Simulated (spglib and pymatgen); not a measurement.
NaErGeO$_{4}$ in Pnma

```cif
data_Er4Ge4Na4O16
_chemical_formula_sum 'Na4 Er4 Ge4 O16'
_space_group_name_H-M_alt 'Pnma'
_space_group_IT_number 62
_space_group_name_Hall '-P 2ac 2n'
_cell_length_a 11.30865
_cell_length_b 6.36770
_cell_length_c 5.23549
_cell_angle_alpha 90.000
_cell_angle_beta 90.000
_cell_angle_gamma 90.000
loop_
_atom_site_label
_atom_site_type_symbol
_atom_site_symmetry_multiplicity
_atom_site_Wyckoff_symbol
_atom_site_fract_x
_atom_site_fract_y
_atom_site_fract_z
_atom_site_occupancy
Na1 Na 4 b 0.00000 0.00000 0.50000 1
Er1 Er 4 c 0.22316 0.75000 0.00497 1
Ge1 Ge 4 c 0.09688 0.25000 0.94607 1
O1 O 8 d 0.17425 0.04029 0.79121 1
O2 O 4 c 0.04696 0.75000 0.17553 1
O3 O 4 c 0.11000 0.25000 0.27519 1
```

Problem. How many optical modes are there at Γ, of which symmetry, and which show in IR and Raman spectra?

Solution. Point group mmm, 28 atoms in the primitive cell, 84 modes. Γ = 11Ag + 7B1g + 11B2g + 7B3g + 10Au + 14B1u + 10B2u + 14B3u. Acoustic: B1u + B2u + B3u. IR active: 13B1u + 9B2u + 13B3u. Raman active: 11Ag + 7B1g + 11B2g + 7B3g. Silent: 10Au. (Labels as in phonopy's character tables, standard setting.)

Coordinates from mp-17487 of the Materials Project (computed, not measured). By spglib and pymatgen, symprec 0.01 Å.
